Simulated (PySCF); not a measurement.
Gas-phase reaction: 4 SiH₃I + c-Si₃H₆ = SiI₄ + 6 SiH₃

Method: PySCF energies plus ideal-gas RRHO corrections (1 bar). † marks an energy on the PBE0/def2-TZVP geometry and frequencies. MP2 freezes the core. Open shells (unrestricted): SiH₃ (multiplicity 2); the rest are closed-shell singlets. I: scalar-relativistic def2 core potential, no spin-orbit coupling. c-Si₃H₆: computed as isolated molecules; such fragments, hydroxides, amides, oligomers or adducts are transient or little studied in the gas. MP2 isn't extrapolated to the basis-set limit.

MP2/def2-SVP† gives ΔH°(298 K) = 749 kJ.

Q: What do LDA/def2-TZVP†, r2SCAN/def2-TZVP†, ωB97M-V/def2-TZVP† give?

A: LDA/def2-TZVP†: 903 kJ; r2SCAN/def2-TZVP†: 764 kJ; ωB97M-V/def2-TZVP†: 844 kJ. For scale, ΔH°(298 K) is 749 kJ at this level, 844 kJ at ωB97M-V/def2-TZVP†, and runs from 589 to 903 kJ over the 17 levels computed.
